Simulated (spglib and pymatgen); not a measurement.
**NaIn3: one structure**

Consider the following.

```xyz
8
Lattice="6.5735 0.0000 0.0000 -3.2867 5.6928 0.0000 0.0000 0.0000 5.4476" Properties=species:S:1:pos:R:3 pbc="T T T"
Na     0.0000     3.7952     4.0857
Na     3.2867     1.8976     1.3619
In     0.0000     1.8621     1.3619
In     3.2867     3.8307     4.0857
In     4.9608     0.9311     4.0857
In    -1.6741     4.7617     1.3619
In     1.6741     4.7617     1.3619
In     1.6126     0.9311     4.0857
```

Question: Determine the space group and list the independent atoms.

Answer: Hexagonal, point group 6/mmm, Pearson symbol hP8; the primitive cell holds 8 atoms. Sites, in one of the equivalent choices of origin:

Space group P6₃/mmc (No. 194); a = b = 6.5735 Å, c = 5.4476 Å, α = β = 90.00°, γ = 120.00°

```csv
atom,site,symmetry,x,y,z
Na,2d,-6m2,0.6667,0.3333,0.2500
In,6h,mm2,0.1635,0.3271,0.2500
```

Structure: Materials Project mp-864754, relaxed with DFT. Analysis: spglib and pymatgen, 0.01 Å.
